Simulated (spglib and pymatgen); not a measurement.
```cif
data_Fe4Ge4Tb2
_chemical_formula_sum 'Tb2 Fe4 Ge4'
_space_group_name_H-M_alt 'I4/mmm'
_space_group_IT_number 139
_space_group_name_Hall '-I 4 2'
_cell_length_a 3.92492
_cell_length_b 3.92492
_cell_length_c 10.86783
_cell_angle_alpha 90.000
_cell_angle_beta 90.000
_cell_angle_gamma 90.000
loop_
_atom_site_label
_atom_site_type_symbol
_atom_site_symmetry_multiplicity
_atom_site_Wyckoff_symbol
_atom_site_fract_x
_atom_site_fract_y
_atom_site_fract_z
_atom_site_occupancy
Tb1 Tb 2 a 0.00000 0.00000 0.00000 1
Fe1 Fe 4 d 0.00000 0.50000 0.25000 1
Ge1 Ge 4 e 0.00000 0.00000 0.38538 1
```

Question: Describe the stacking of atomic layers parallel to (001) and the surface mesh of an ideal cut.

Answer: Surface mesh 3.925 Å × 3.925 Å, angle 90.0°, area 15.40 Å². The stacking repeats (up to a lateral shift) every 5.434 Å. Layers (atoms within 0.1 Å grouped), per mesh:

| layer | height (Å) | atoms | gap to next (Å) |
|---|---|---|---|
| 1 | 0.00 | Fe2 | 1.47 |
| 2 | 1.47 | Ge | 1.25 |
| 3 | 2.72 | Tb | 1.25 |
| 4 | 3.96 | Ge | 1.47 |

Structure: Materials Project mp-20264, relaxed with DFT. Worked out with spglib and pymatgen to 0.01 Å.
